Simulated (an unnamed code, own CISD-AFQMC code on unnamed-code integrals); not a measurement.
AlCl, SMILES `[Al][Cl]` (excited triplet) (charge 0, multiplicity 3). This triplet is an excited state, 2.96 eV above the relaxed singlet at the level composite: frozen-core CCSD(T) with HF/cc-pV5Z and the correlation energy extrapolated as X^-3 from cc-pVQZ and cc-pV5Z, plus CCSDT(Q) minus CCSD(T) in cc-pVTZ // B3LYP-D3(BJ)/def2-TZVP (unnamed code).

Cartesian coordinates (Å):
SMILES: [Al][Cl]
```xyz
2

Al     1.0627     0.0000     0.0000
Cl    -1.0627     0.0000     0.0000
```
Charge 0, spin multiplicity 3.

Frozen-core correlation energies in cc-pVTZ at a geometry from B3LYP-D3(BJ)/def2-TZVP, on an HF energy of -701.43266 Ha (<S^2> = 2.00). Wave-function levels are from the unnamed code, the walk from an own CISD-AFQMC code on the unnamed code integrals (time step 0.005/Ha, trial state from CCSD amplitudes, largest double 0.04).

```csv
level,correlation energy (mHa)
MP2,-216.1
CCSD,-236.3
CCSD(T),-246.4
CCSDT(Q),-247.6
```

What correlation energy does phaseless AFQMC give, and where does it lie among these levels?

-246.9 ± 0.2 mHa (one standard error). AFQMC minus each level: MP2 -30.8 mHa, CCSD -10.6 mHa, CCSD(T) -0.5 mHa, CCSDT(Q) +0.7 mHa.
